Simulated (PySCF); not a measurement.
Gas-phase reaction: SiH4 + SiH2Cl2 = 2 SiHCl + 4 H

Computed with PySCF and rigid-rotor harmonic-oscillator thermochemistry at 1 bar. † marks an energy on the PBE0/def2-TZVP geometry and frequencies; other levels use their own. CCSD(T) freezes the core. 6-31G* has spherical d functions here. Open shells (unrestricted): H (multiplicity 2); the rest are closed-shell singlets. B3LYP is the form with VWN-RPA correlation. SiHCl: computed as isolated molecules; such fragments, hydroxides, amides, oligomers or adducts are transient or little studied in the gas. CCSD(T) isn't extrapolated to the basis-set limit; its ΔH°(298 K) is 1222.4 kJ in def2-SVP and 1263.0 kJ in def2-TZVPP. The harmonic model lacks anharmonicity and excited electronic states, which grow with temperature; levels with a mode under 35 cm⁻¹ are left out.

```tsv
level	ΔE electronic, kJ	ΔH°(298 K), kJ	ΔS°(298 K), J/K	ΔG°(2000 K), kJ
B3LYP/def2-TZVP†	1331	1258	470	253
BLYP/def2-TZVP†	1288	1215	470	210
CCSD(T)/def2-SVP†	1295	1222	470	218
HF/6-31G*	1133	1053	472	36
PBE0/def2-QZVP†	1320	1247	470	242
r2SCAN/def2-TZVP†	1357	1284	470	279
LDA/def2-TZVP†	1416	1343	470	338
```
ΔH° is lowest at HF/6-31G* and highest at LDA/def2-TZVP†. No reference value is set beside these.
